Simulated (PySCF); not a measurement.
Gas-phase reaction: 3 AlCl = 2 Al + AlCl₃

Computed with PySCF and rigid-rotor harmonic-oscillator thermochemistry at 1 bar. Table values come from the NASA 1993 polynomials. After a fit of one offset per element over all species, the range-separated, M06-2X, PBE0/def2-QZVP and CCSD(T)/def2-TZVPP enthalpies, where run, lie to one side of the table for AlCl (-22 kJ/mol): a fault of the table's entry, another state or a shared error of the levels is possible; this was not checked at source. † marks an energy on the PBE0/def2-TZVP geometry and frequencies. CCSD(T) freezes the core. Open shells (unrestricted): Al (multiplicity 2, electronic degeneracy 6); the rest are closed-shell singlets. Spin-orbit splitting is ignored; it lowers the true energy and changes the entropy of Al. CCSD(T) isn't extrapolated to the basis-set limit; its ΔH°(298 K) is 216.2 kJ in def2-SVP and 224.4 kJ in def2-TZVPP. The harmonic model lacks anharmonicity and excited electronic states, which grow with temperature; levels with a mode under 35 cm⁻¹ are left out. The table's entry may be an old estimate for AlCl, AlCl₃ (not checked at source).

```
level                ΔH°(298 K), kJ  minus table  ΔG°(2500 K), kJ
-------------------  --------------  -----------  ---------------
table                         229.2            -            296.5
CCSD(T)/def2-SVP†             216.2        -13.0            283.2
CCSD(T)/def2-TZVPP†           224.4         -4.8            291.5
HF/def2-TZVP†                 145.9        -83.3            213.0
r2SCAN/def2-TZVP†             201.1        -28.1            268.2
LDA/def2-TZVP†                259.1         29.9            326.2
```
